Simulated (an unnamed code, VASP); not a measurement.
**Cross-check of InTe2 between VASP and the unnamed code**

Wanted: the spread between two codes on one cell, functional and k mesh. The cell is invented: other elements were put on sites of a known structure type. It may not be a known or stable phase. The cell comes out of the VASP series on this material, whose earlier steps may have relaxed, scaled or displaced it; both programs get it as it stands.

Program: the unnamed code. Level of theory: plane waves, with VASP 6.6.1 beside it; single point at RPBE and electric field gradients at RPBE. Results are calculated unless marked as measured.

### Step 1. The starting structure

Symmetry: P-3m1, No. 164, trigonal system. Conventional cell: a = 4.446 Å, b = 4.446 Å, c = 5.652 Å, α = 90.00°, β = 90.00°, γ = 120.00°. Nearest to In lie 6 Te at 3.06 Å. Te has 3 In at 3.06 Å nearest. Farther neighbours and most contacts between anions are not listed.

Coordinates:

```cif
data_structure
_symmetry_space_group_name_H-M 'P 1'
_symmetry_Int_Tables_number 1
_cell_length_a 4.4458
_cell_length_b 4.4458
_cell_length_c 5.6521
_cell_angle_alpha 90.000
_cell_angle_beta 90.000
_cell_angle_gamma 120.000
_cell_volume 96.75
loop_
_atom_site_label
_atom_site_type_symbol
_atom_site_fract_x
_atom_site_fract_y
_atom_site_fract_z
_atom_site_occupancy
In1 In 0.00000 0.00000 0.00000 1
Te2 Te 0.66667 0.33333 0.70587 1
Te3 Te 0.33333 0.66667 0.29413 1
```

### Step 2. VASP: single point, RPBE

A single point gives forces, pressure and levels at one fixed geometry, so differences don't come from the geometry; what else differs is listed under the comparison.

Lines of VASP's logs that name or quote its potential files are left out.

File INCAR:

```
SYSTEM = InTe2
PREC = Accurate
ENCUT = 400
EDIFF = 1E-06
NELM = 100
ISMEAR = -1
SIGMA = 0.05
LREAL = .FALSE.
ALGO = Normal
GGA = RP
NBANDS = 18
LORBIT = 11
LWAVE = .FALSE.
LCHARG = .TRUE.
ISIF = 2
LELF = .TRUE.
LVHAR = .TRUE.
```

File POSCAR:

```
InTe2
1.0
    4.4458341929      0.0000000007      0.0000000000
   -2.2229170904      3.8502053572      0.0000000000
    0.0000000000      0.0000000000      5.6520834127
In Te
1 2
Direct
    0.0000000000      0.0000000000      0.0000000000
    0.6666666700      0.3333333300      0.7058662937
    0.3333333300      0.6666666700      0.2941337063
```

File KPOINTS:

```
Automatic mesh
0
Gamma
7 7 5
0 0 0
```

PAW data sets: In_d and Te (PBE family, release 64).

On the command line:

```console
$ mpirun -np 1 vasp_std
```

Numbers of over 12 decimals in the logs are rounded to 6 here.

What it wrote:

```text
[banner, memory and clock lines left out]
running    1 mpi-ranks, on    1 nodes
 distrk:  each k-point on    1 cores,    1 groups
 distr:  one band on    1 cores,    1 groups

 POSCAR found type information on POSCAR InTe
 POSCAR found :  2 types and       3 ions
|                                                                             |
|               ----> ADVICE to this user running VASP <----                  |
|                                                                             |
|     You enforced a specific xc type in the INCAR file but a different       |
|     [... a line on the potential file left out ...]
|     I HOPE YOU KNOW WHAT YOU ARE DOING!                                     |
|                                                                             |

 LDA part: xc-table for (Slater+PW92), standard interpolation
 POSCAR, INCAR and KPOINTS ok, starting setup
 FFT: planning ... GRIDC
 FFT: planning ... GRID_SOFT
 FFT: planning ... GRID
 WAVECAR not read
 entering main loop
       N       E                     dE             d eps       ncg     rms          rms(c)
DAV:   1     0.155443892172E+03    0.15544E+03   -0.91368E+03  1152   0.107E+03
DAV:   2     0.483735298912E+01   -0.15061E+03   -0.14675E+03  1264   0.273E+02
DAV:   3    -0.782521484925E+01   -0.12663E+02   -0.12439E+02  1496   0.849E+01
DAV:   4    -0.823062829124E+01   -0.40541E+00   -0.40223E+00  1582   0.161E+01
DAV:   5    -0.823874659615E+01   -0.81183E-02   -0.81164E-02  1528   0.208E+00    0.674E+00
DAV:   6    -0.819782602753E+01    0.40921E-01   -0.13499E-01  1424   0.560E+00    0.419E+00
DAV:   7    -0.820757754433E+01   -0.97515E-02   -0.73811E-02  1486   0.277E+00    0.366E-01
DAV:   8    -0.820718294703E+01    0.39460E-03   -0.10203E-02  1308   0.131E+00    0.202E-01
DAV:   9    -0.820766201747E+01   -0.47907E-03   -0.10100E-03  1222   0.201E-01    0.658E-02
DAV:  10    -0.820776997369E+01   -0.10796E-03   -0.98294E-05  1426   0.669E-02    0.365E-02
DAV:  11    -0.820784016459E+01   -0.70191E-04   -0.11118E-04  1202   0.540E-02    0.677E-03
DAV:  12    -0.820784419661E+01   -0.40320E-05   -0.32774E-06  1512   0.115E-02    0.648E-03
DAV:  13    -0.820784643682E+01   -0.22402E-05   -0.52307E-06  1194   0.114E-02    0.497E-03
DAV:  14    -0.820784671750E+01   -0.28068E-06   -0.92070E-08   742   0.213E-03
   1 F= -.82078467E+01 E0= -.81995852E+01  d E =-.165230E-01
```

Parts of OUTCAR (step 2):

```text
ion  position               nearest neighbor table
   1  0.000  0.000  0.000-   2 3.06   3 3.06   2 3.06   3 3.06   2 3.06   3 3.06
   2  0.667  0.333  0.706-   1 3.06   1 3.06   1 3.06   3 3.46   3 3.46   3 3.46
   3  0.333  0.667  0.294-   1 3.06   1 3.06   1 3.06   2 3.46   2 3.46   2 3.46

  LATTYP: Found a hexagonal cell.
 ALAT       =     4.4458341929
 C/A-ratio  =     1.2713212341

 Subroutine GETGRP returns: Found 12 space group operations
 (whereof 12 operations were pure point group operations)

The static configuration has the point symmetry D_3d.

 Found     32 irreducible k-points:

   k-points           NKPTS =     32   k-points in BZ     NKDIM =     32   number of bands    NBANDS=     18

   dimension x,y,z NGX =    30 NGY =   30 NGZ =   40
   dimension x,y,z NGXF=    60 NGYF=   60 NGZF=   80

   ENCUT  =  400.0 eV  29.40 Ry    5.42 a.u.   7.25  7.25  9.22*2*pi/ulx,y,z

   NELECT =      25.0000    total number of electrons

 k-points in reciprocal lattice and weights: Automatic mesh
   0.00000000  0.00000000  0.00000000       0.004
   0.14285714 -0.00000000  0.00000000       0.024
   0.28571429 -0.00000000  0.00000000       0.024
   0.42857143 -0.00000000  0.00000000       0.024
   0.14285714  0.14285714  0.00000000       0.024
   0.28571429  0.14285714  0.00000000       0.049
   0.42857143  0.14285714  0.00000000       0.024
   0.28571429  0.28571429  0.00000000       0.024
   0.00000000  0.00000000  0.20000000       0.008
[...]
0.42857143  0.14285714  0.40000000       0.049
   0.28571429  0.28571429  0.40000000       0.049

 average (electrostatic) potential at core
       1 -95.5933       2 -88.7140       3 -88.7140

 E-fermi :   5.8073

 k-point     1 :       0.0000    0.0000    0.0000
  band No.  band energies     occupation
    ...
      8       0.5459      2.00000
      9       4.4720      2.00000
     10       4.4720      2.00000
     11       5.1138      2.00000
     12       5.1138      2.00000
     13       6.2324      0.00041
     14       6.2749      0.00017
     15       8.6829      0.00000
     16      10.0514      0.00000
     17      10.0514      0.00000
    ...

 k-point     2 :       0.1429   -0.0000    0.0000
  band No.  band energies     occupation
    ...
      8       0.6646      2.00000
      9       3.3183      2.00000
     10       3.9346      2.00000
     11       4.3307      2.00000
     12       5.5446      1.98960
     13       6.4201      0.00001
     14       7.4514      0.00000
     15       8.9906      0.00000
     16       9.5938      0.00000
     17      10.0343      0.00000
    ...

 k-point     3 :       0.2857   -0.0000    0.0000
  band No.  band energies     occupation
    ...
      8       0.7643      2.00000
      9       2.3233      2.00000
     10       3.3174      2.00000
     11       3.4515      2.00000
     12       5.5537      1.98755
     13       5.8727      0.42584
     14       7.6338      0.00000
     15       9.2526      0.00000
     16       9.9308      0.00000
     17      10.3222      0.00000
    ...

  Total       -0.0056117     -0.0056117     -0.0033669     -0.0000000      0.0000000      0.0000000
  in kB       -0.0929312     -0.0929312     -0.0557569     -0.0000000      0.0000000      0.0000000
  external PRESSURE =      -0.0805398 kB  Pullay stress =       0.0000000 kB

  energy-cutoff  :      400.00
  volume of cell :       96.75
      direct lattice vectors                 reciprocal lattice vectors
     4.445834193  0.000000001  0.000000000     0.224929666  0.129863203  0.000000000
    -2.222917090  3.850205357  0.000000000    -0.000000000  0.259726406  0.000000000
     0.000000000  0.000000000  5.652083413     0.000000000  0.000000000  0.176925910

 POSITION                                       TOTAL-FORCE (eV/Angst)
 -----------------------------------------------------------------------------------
      0.00000      0.00000      0.00000        -0.000000      0.000000      0.000000
      2.22292      1.28340      3.98962         0.000000      0.000000     -0.009474
     -0.00000      2.56680      1.66247         0.000000      0.000000      0.009474
 -----------------------------------------------------------------------------------
    total drift:                               -0.000000     -0.000000     -0.000000

  FREE ENERGIE OF THE ION-ELECTRON SYSTEM (eV)
  ---------------------------------------------------
  free  energy   TOTEN  =        -8.2078467175 eV

  energy  without entropy=       -8.1913237519  energy(sigma->0) =       -8.19958523

 total charge
# of ion       s       p       d       tot
------------------------------------------
    1        0.841   0.539   9.875  11.254
    2        1.404   1.882   0.027   3.312
    3        1.404   1.882   0.027   3.312
--------------------------------------------------
tot          3.648   4.302   9.928  17.878

[... 3 further parts left out ...]
```

The run ends at a pressure of -0.01 GPa, with forces up to 0.0095 eV/Å.

### Step 3. The unnamed code: single point, RPBE

The unnamed code runs on its default PAW (the set named soft_2) files.

The same cell, functional, mesh and smearing now go to the unnamed code, which takes its cutoff from its data sets.

File input.yaml:

```yaml
crystal:
  lattice:
    - [4.4458341929, 7.0e-10, 0.0]
    - [-2.2229170904, 3.8502053572, 0.0]
    - [0.0, 0.0, 5.6520834127]
  atoms:
    - { symbol: In, position: [0.0, 0.0, 0.0] }
    - { symbol: Te, position: [0.66666667, 0.33333333, 0.7058662937] }
    - { symbol: Te, position: [0.33333333, 0.66666667, 0.2941337063] }
hamiltonian:
  xc: rpbe
  pseudopotentials: { kind: paw }
kpoints:
  mp_grid: { grid: [7, 7, 5] }
scf:
  occupations: { method: fermi_dirac, width: 0.05 }
  n_extra_bands: 4
output:
  forces: true
  stress: true
  eigenvalues: true
```

On the command line:

```console
$ dft run input.yaml --threads 2 --pin off --max-ram 4608MiB --backend cpu --events-out ev --progress --plain --runs-dir out
```

What it wrote:

```text
Warning: the atoms were moved onto the symmetric positions of the space group found under crystal.symmetry.tolerance 1.0e-5 (fractional; no operation is sought that the atoms, as they stand in a round, miss by more than twice it, and no atom is moved by as much as it), and the run uses the moved positions. Before a round's move an operation carried an atom to 4.45e-8 Å from where it should land, the largest such dist [...]
scf.n_extra_bands = 4 over 23 filled bands (N_el = 45.0): the run solves 27 bands
Engine: dft, aarch64-unknown-linux-gnu
Pseudopotentials: kind: paw
Pseudopotential: In, paw, valence charge 13, recommended cutoff 420 eV (normal), In.paw
Pseudopotential: Te, paw, valence charge 16, recommended cutoff 420 eV (normal), Te.paw
Functional definition: RPBE
  parameter kappa = 0.804
  parameter beta = 0.066725
  exchange = rpbe_x(kappa = kappa, mu = beta*pi^2/3)
  correlation = pbe_c(beta = beta)
Crystal: 3 atoms, lattice volume = 96.749 Å³
Basis set: ecut = 420 eV, 1885 PW (Γ), exchange–correlation on 60×60×80 points (8 copies of the dense FFT grid, shifted against one another)
Bands: 27, of which v1, the nominal top of the filled ones, is band 23 counted from 1 (22 counted from 0)
Symmetry: 12 space group operations
Space group: P-3m1 (ITA 164), of the structure as read, at distance tolerance 4.6e-5 Å
k-points: 32 of 245
Non-local potential: In, projectors of the file, l = 0: 2, l = 1: 2, l = 2: 2, l = 3: 2
Non-local potential: Te, projectors of the file, l = 0: 2, l = 1: 2, l = 2: 2, l = 3: 2
PAW form: soft (Blöchl's): semilocal exchange-correlation on the pseudo side does not see the compensation charge
PAW frozen core: In, regenerated for the run's functional, and the local potential with it (the file was generated under x = pbe(κ = 0.804, μ = 0.219515), c = pbe(β = 0.066725))
PAW frozen core: Te, regenerated for the run's functional, and the local potential with it (the file was generated under x = pbe(κ = 0.804, μ = 0.219515), c = pbe(β = 0.066725))
PAW one-centre angular grid: In, 590 points (default); XC on 64 Gauss nodes
PAW one-centre angular grid: Te, 590 points (default); XC on 64 Gauss nodes
Initial density: superposition of atomic densities (neutral atoms: chi_scale 0, normalization atom), corrected by the library's trained network
Initial wavefunctions: pseudopotential atomic-orbital guess
Functional: x = rpbe, c = pbe(β = 0.066725)
SCF iter   1: F=—  HF=-19584.334582 eV  |F-HF|=—  |Δ(HF+E_count)|=         —  Δρ=2.56e-3  dr2=3.78e-3  ethr=1.77e-3  ⟨swp⟩=6.8  Hψ=3903  notcnv=0
preconditioner: auto → LDOS  [metal: Δε(μ)=0.051 eV  Ē_g=12.075 eV  σ=0.050 eV  W_gap=0.25  n_scr=22 (ndim 8)  ℏωp=18.9 eV  f_vac=0.022  D(μ)=2.09/eV (n_scr^D=20)  β→1.0]
SCF iter   2: F=—  HF=-19584.333294 eV  |F-HF|=—  |Δ(HF+E_count)|=   1.29e-3  Δρ=1.89e-3  dr2=2.41e-3  ethr=8.39e-6  ⟨swp⟩=2.0  Hψ=1977  notcnv=0
SCF iter   3: F=—  HF=-19584.331895 eV  |F-HF|=—  |Δ(HF+E_count)|=   1.40e-3  Δρ=1.92e-4  dr2=3.13e-5  ethr=5.35e-6  ⟨swp⟩=3.0  Hψ=1747  notcnv=0
SCF iter   4: F=—  HF=-19584.331942 eV  |F-HF|=—  |Δ(HF+E_count)|=   4.78e-5  Δρ=6.60e-5  dr2=4.93e-6  ethr=6.96e-8  ⟨swp⟩=2.0  Hψ=1600  notcnv=0
SCF iter   5: F=—  HF=-19584.331944 eV  |F-HF|=—  |Δ(HF+E_count)|=   1.60e-6  Δρ=2.45e-5  dr2=4.04e-7  ethr=1.09e-8  ⟨swp⟩=2.0  Hψ=1589  notcnv=0
SCF iter   6: F=-19584.331944 eV  HF=-19584.331944 eV  |F-HF|=9.45e-9  |Δ(HF+E_count)|=   6.09e-8  Δρ=6.52e-6  dr2=3.87e-8  ethr=2.22e-10  ⟨swp⟩=6.2  Hψ=3725  notcnv=0
SCF 1 converged in 6 iterations: F = -19584.331944 eV  dr2 = 3.87e-8
  greatest PAW one-centre occupation: 0.997 electrons in one spin orbital (limit 2), on the Te atom at site 2 (counted from 0), in its partial waves of l = 2
SCF converged after 6 iterations
Free energy (F): -19584.331944 eV
Harris-Foulkes:  -19584.331944 eV  (|F-HF|=9.45e-9)
Internal energy: -19584.315439 eV  (E = F + TS)
E sigma→0 (E₀):  -19584.323692 eV
Entropy (-TS):   -0.016505 eV (-5.502 meV/atom)
Fermi energy:    8.521170 eV
--- Per-component energies (eV) ---
  E_band       = -567.486684
  E_kinetic    = 600.381262
  E_local      = -3691.752241  (includes V_loc(G=0)·N_el)
  E_nonlocal   = -255.489859
  E_hartree    = 2073.084615
  E_xc         = -462.811419
  E_vxc        = -304.376064  (∫ρ·V_xc dr)
  E_paw        = -13505.715090  (= ΣΔE_a)
  E_vpaw       = -1062.414349  (= ΣTr[D̂ρ^β])
  E_aug_tail   = -0.000336  (compensation charges beyond the density's cutoff)
  E_ewald      = -4342.001760
  E_core_change = -0.010613  (= ΣΔE_core)
  E_smearing   = -0.016505  (= −TS)
  E_closure    = -0.000000  (closes the sum)
  Σ components = -19584.331944   (vs F -19584.331944, Δ=0.00e0)
--- Forces (eV/Å), atoms counted from 1 ---
  atom   1  In     0.00000000    -0.00000000     0.00000000
  atom   2  Te    -0.00000000    -0.00000000    -0.00329187
  atom   3  Te     0.00000000     0.00000000     0.00329187
  max |Σ_I F_I| component: 1.30e-18 eV/Å
--- Stress (GPa, compression-positive) ---
        0.039232      -0.000000      -0.000000
       -0.000000       0.039232       0.000000
       -0.000000       0.000000       0.051870
  P = ⅓ Tr σ = 0.0434 GPa (0.434 kbar)
--- Band table (eV; the first three rows and the last of 32) ---
  k-point 0: bands = [... 19 lower, 7.1853, 7.8279, 7.8279, 8.9436, 8.9976, 11.4091, 12.7748, 12.7748]
  k-point 1: bands = [... 19 lower, 7.1585, 7.9394, 7.9473, 7.9473, 9.7746, 11.3981, 12.3240, 12.3240]
  k-point 2: bands = [... 19 lower, 7.1293, 7.1293, 8.1438, 8.1438, 10.4675, 11.2357, 11.7499, 11.7499]
  k-point 31: bands = [... 19 lower, 4.7054, 5.2543, 8.5765, 9.0821, 10.8579, 12.9206, 13.0517, 13.9624]
```

It took 4.7 s on 2 threads of Arm Neoverse N1, shared host; peak memory 0.39 GiB.

The run ends at a pressure of 0.04 GPa, with forces up to 0.0033 eV/Å.

### Step 4. Comparison

Known differences besides the PAW data sets themselves: the data sets hold 45 valence electrons in the unnamed code (default PAW (the set named soft_2) files) and 25 in VASP; the cutoff is 420 eV in the unnamed code and 400 eV in VASP; the unnamed code makes its cores anew for this functional, VASP keeps those of its PBE data sets; VASP leaves aspherical gradient terms in its spheres out (LASPH is not set), the unnamed code keeps them. Total energies have different zeros and are not compared.

Both answers:

```
      quantity  unnamed  VASP  difference
pressure (GPa)    0.04  -0.01       +0.05
```

At this near-relaxed geometry the largest component of a force difference is 6 meV/Å. The unnamed code's pressure holds a Pulay correction of 0.03 GPa; VASP's holds none.

[end of part 1 of 2]

[Lines on the potential files, build, host, timing and source positions are cut from VASP's logs without a mark.]

[Logs are printed without paths, hosts, clocks, repeated set-up lines and the standing remarks that a program may print on its own settings, such as how far it seeks lower states.]

[Hosts, paths, dates, database ids (printed as entryN), source tags and the programs' standing remarks are cut or masked in the printed files.]
